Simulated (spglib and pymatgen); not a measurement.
Simulated powder pattern, Co Kα, λ = 1.79026 Å (kinematic, ideal powder, no thermal factors, no anomalous dispersion; the 14 strongest lines at most, above 1 %, up to 2θ = 90°):

```csv
2θ (°),I/Imax (%)
20.43,75
25.04,32
34.12,44
34.32,37
38.59,100
38.72,74
38.95,85
39.08,45
46.60,76
46.90,95
53.50,63
54.06,63
62.01,27
68.27,49
```

**Question.** Which structure gives this pattern?
A. Sr(AsPt)2, P2₁/c (No. 14), a = 10.0942 Å, b = 4.5256 Å, c = 8.9984 Å, α = γ = 90.00°, β = 90.79°
B. Sr5As3H, P6₃/mcm (No. 193), a = b = 8.9699 Å, c = 7.1243 Å, α = β = 90.00°, γ = 120.00°
C. CaAsPt, I4₁md (No. 109), a = b = 4.1909 Å, c = 44.0388 Å, α = β = γ = 90.00°
D. Sr(MnAs)2, P-3m1 (No. 164), a = b = 4.0763 Å, c = 7.3515 Å, α = β = 90.00°, γ = 120.00°

**Answer.** A, Sr(AsPt)2, P2₁/c (No. 14), a = 10.0942 Å, b = 4.5256 Å, c = 8.9984 Å, α = γ = 90.00°, β = 90.79°

Other candidates: Sr(MnAs)2, DFT-relaxed, Materials Project mp-4343; CaAsPt, DFT-relaxed, Materials Project mp-28340; Sr5As3H, DFT-relaxed, Materials Project mp-24338.

The structure is the DFT-relaxed one (GGA, GGA+U or r2SCAN) of Materials Project entry mp-571534. Worked out with spglib and pymatgen to 0.01 Å.
